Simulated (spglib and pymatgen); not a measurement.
Space group R-3m, hexagonal axes (No. 166); a = b = 3.8086 Å, c = 22.0561 Å, α = β = 90.00°, γ = 120.00°

```json
[
 {"atom": "Zn", "site": "3a", "symmetry": "-3m", "x": "0.0000", "y": "0.0000", "z": "0.0000"},
 {"atom": "Br", "site": "6c", "symmetry": "3m", "x": "0.0000", "y": "0.0000", "z": "0.2663"}
]
```

Q: How many optical modes are there at Γ, of which symmetry, and which show in IR and Raman spectra?

A: Point group -3m, 3 atoms in the primitive cell, 9 modes. Γ = A1g + Eg + 2A2u + 2Eu. Acoustic: A2u + Eu. IR active: A2u + Eu. Raman active: A1g + Eg. Silent: none. (Labels as in phonopy's character tables, standard setting.)

The structure is the DFT-relaxed one (GGA, GGA+U or r2SCAN) of Materials Project entry mp-569960. By spglib and pymatgen, symprec 0.01 Å.
